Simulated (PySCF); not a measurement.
Ge(H)2(SeH)2 (GeH₄Se₂), SMILES [SeH][GeH2][SeH]. Atoms are numbered in the order given.

```xyz
7

Ge     0.0000     0.0000     0.8763
Se    -1.9584    -0.0265    -0.4298
Se     1.9584     0.0265    -0.4298
H     -0.0983    -1.2681     1.7403
H      0.0983     1.2681     1.7403
H     -1.5767     1.1991    -1.1482
H      1.5767    -1.1991    -1.1482
```

The structure is a stationary point at PBE0-D3(BJ)/def2-SVP. The structure was generated by enumeration, and PubChem lists no compound with its InChIKey, so it may never have been made. Other conformers were not sampled.

All values below come from PBE/pcSseg-1 run with PySCF.

GIAO shieldings, no solvent; atoms alike by connectivity are averaged. δ = σ(ref) − σ: ⁷³Ge against GeH4 (σ = 1614.4 ppm); ⁷⁷Se against Me2Se (σ = 1634.8 ppm); ¹H against TMS (σ = 31.49 ppm), references at their B3LYP-D3(BJ)/def2-TZVP geometries, non-relativistic.

| atoms | nucleus | count | δ (ppm) |
|---|---|---|---|
| Ge1 | ⁷³Ge | 1 | ? |
| Se2, Se3 | ⁷⁷Se | 2 | ? |
| H4, H5 | ¹H | 2 | 6.11 |
| H6, H7 | ¹H | 2 | 1.06 |

Task: Complete the blanks. (Estimate from the structure and the level; the computed values follow.)

Result: 
- Ge1, δ (ppm): 317.1
- Se2, Se3, δ (ppm): -277.7
